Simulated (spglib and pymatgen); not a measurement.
Simulated powder pattern, Cu Kα1, λ = 1.54056 Å (kinematic, ideal powder, no thermal factors, no anomalous dispersion; the 14 strongest lines at most, above 1 %, up to 2θ = 90°):

| 2θ (°) | I/Imax (%) |
|---|---|
| 17.01 | 68 |
| 24.14 | 100 |
| 29.68 | 50 |
| 34.40 | 24 |
| 38.62 | 83 |
| 42.47 | 73 |
| 49.45 | 11 |
| 52.67 | 17 |
| 55.76 | 30 |
| 58.74 | 14 |
| 64.44 | 19 |
| 67.18 | 32 |
| 75.13 | 22 |
| 77.71 | 12 |

### Question
Which structure gives this pattern?
(A) Ta2Be17, R-3m, hexagonal axes (No. 166), a = b = 7.3549 Å, c = 10.7015 Å, α = β = 90.00°, γ = 120.00°
(B) Sr2Bi3, Pnna (No. 52), a = 15.6802 Å, b = 6.8693 Å, c = 6.6610 Å, α = β = γ = 90.00°
(C) SrBe13, Fm-3c (No. 226), a = b = c = 10.4185 Å, α = β = γ = 90.00°
(D) Sr7Ag3, P6₃mc (No. 186), a = b = 11.3644 Å, c = 7.2884 Å, α = β = 90.00°, γ = 120.00°

### Answer
C, SrBe13, Fm-3c (No. 226), a = b = c = 10.4185 Å, α = β = γ = 90.00°

Other candidates: Sr2Bi3, DFT-relaxed, Materials Project mp-31150; Ta2Be17, DFT-relaxed, Materials Project mp-1189402; Sr7Ag3, DFT-relaxed, Materials Project mp-1106092.

Coordinates from mp-2080 of the Materials Project (computed, not measured). Analysis: spglib and pymatgen, 0.01 Å.
